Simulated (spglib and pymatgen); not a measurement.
Ni9S8: one structure

Ni$_{9}$S$_{8}$: orthorhombic, a = 9.2027 Å, b = 11.0784 Å, c = 9.3139 Å, α = 90.00°, β = 90.00°, γ = 90.00°.

Question: Compute d for (1 2 -2) and (-2 3 2) and their interplanar angle.

Answer: d(1 2 -2) = 3.324 Å, d(-2 3 2) = 2.449 Å, angle between normals 99.8°; both lie in the zone [10 2 7].

Question: Give the spacings of the planes (012) and (112) and the angle between them.

Answer: d(012) = 4.293 Å, d(112) = 3.891 Å, angle between normals 25.0°; both lie in the zone [0 2 -1].

Question: Compute d for (-1 1 1) and (-1 -2 3) and their interplanar angle.

Answer: d(-1 1 1) = 5.636 Å, d(-1 -2 3) = 2.598 Å, angle between normals 63.9°; both lie in the zone [523].

Structure: Materials Project mp-976920, relaxed with DFT. By spglib and pymatgen, symprec 0.01 Å.
